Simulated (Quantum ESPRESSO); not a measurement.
Quantum ESPRESSO run on the (100) slab of AgCl (cut from a parent of space group no. 225; 4 atoms in the cell): self-consistent single point.

Method: PBE, PseudoDojo standard norm-conserving (PBE) pseudopotentials (plane waves; Quantum ESPRESSO).

The change in words: vacuum of 5 angstrom (first run: 14 Å). Reference geometry:
```xyz
4
Lattice="3.9048 0.0000 0.0000 -3.9048 3.9048 0.0000 0.0000 0.0000 16.7612" Properties=species:S:1:pos:R:3 pbc="T T T"
Ag     0.0000     0.0000     9.7612
Ag     1.9524     1.9524     7.0000
Cl     0.0000     0.0000     7.0000
Cl     1.9524     1.9524     9.7612
```

Reference input (self-consistent single point, DFT, PBE, plane waves, PseudoDojo standard norm-conserving (PBE) pseudopotentials): ecutwfc = 85 Ry; occupations = smearing; smearing = fermi-dirac; degauss = 0.00147 Ry; mixing_mode = local-TF; potentials = {Ag: Ag.upf, Cl: Cl.upf}; K_POINTS = automatic 4 4 1 0 0 0; conv_thr = 1e-10 Ry; mixing_beta = 0.4. This run's input differs from it in these lines:

```diff
@@ -26,6 +26,6 @@
 ATOMIC_POSITIONS {crystal}
-Ag    0.00000000    0.00000000    0.58236900
-Ag    1.00000000    0.50000000    0.41763100
-Cl    0.00000000    0.00000000    0.41763100
-Cl    1.00000000    0.50000000    0.58236900
+Ag    0.00000000    0.00000000    0.67788500
+Ag    1.00000000    0.50000000    0.32211500
+Cl    0.00000000    0.00000000    0.32211500
+Cl    1.00000000    0.50000000    0.67788500
 K_POINTS {automatic}
@@ -35,3 +35,3 @@
   -3.90482000     3.90482000     0.00000000
-   0.00000000     0.00000000    16.76119800
+   0.00000000     0.00000000     7.76120600
```

Output, abridged:

```
     Self-consistent Calculation

     iteration #  1     ecut=    85.00 Ry     beta= 0.40

     Threshold (ethr) on eigenvalues was too large:
     Diagonalizing with lowered threshold

     total energy              =    -685.79915305 Ry
     estimated scf accuracy    <       0.10718832 Ry

     iteration #  2     ecut=    85.00 Ry     beta= 0.40

     total energy              =    -685.77495670 Ry
     estimated scf accuracy    <       0.05275461 Ry

     iteration #  3     ecut=    85.00 Ry     beta= 0.40

     total energy              =    -685.78479242 Ry
     estimated scf accuracy    <       0.00198284 Ry

   [... 7 blocks of this kind left out ...]

     iteration # 11     ecut=    85.00 Ry     beta= 0.40

     total energy              =    -685.78491627 Ry
     estimated scf accuracy    <          9.7E-10 Ry

     iteration # 12     ecut=    85.00 Ry     beta= 0.40
     End of self-consistent calculation

     the Fermi energy is     4.8588 ev

!    total energy              =    -685.78491627 Ry
     estimated scf accuracy    <          9.1E-11 Ry
     smearing contrib. (-TS)   =      -0.00000000 Ry
     internal energy E=F+TS    =    -685.78491627 Ry

     convergence has been achieved in  12 iterations

     Forces acting on atoms (cartesian axes, Ry/au):

     atom    1 type  1   force =     0.00000000    0.00000000   -0.00138045
     atom    2 type  1   force =     0.00000000    0.00000000    0.00138045
     atom    3 type  2   force =     0.00000000    0.00000000   -0.01024827
     atom    4 type  2   force =     0.00000000    0.00000000    0.01024827

     Total force =     0.014624     Total SCF correction =     0.000008

          total   stress  (Ry/bohr**3)                   (kbar)     P=       -9.20
  -0.00007908   0.00000000   0.00000000          -11.63        0.00        0.00
   0.00000000  -0.00007908  -0.00000000            0.00      -11.63       -0.00
   0.00000000  -0.00000000  -0.00002946            0.00       -0.00       -4.33

   JOB DONE.
```

The run converged in 12 iterations. Against the reference run the free energy falls by 24.7 meV/atom, the largest force goes from 0.281 to 0.263 eV/Å and the gap on the mesh goes from 1.209 to 0.991 eV.

The starting cell has typed, rounded lattice constants, without a prior relaxation at this level. The slab is cut from that crystal, and its faces are unrelaxed. Its lattice was rescaled by up to half a per cent. Spin polarisation is off, though cut faces can carry moments; a gap of a slab can lie between surface states.

Cost on one core of a shared machine: roughly 40 s.
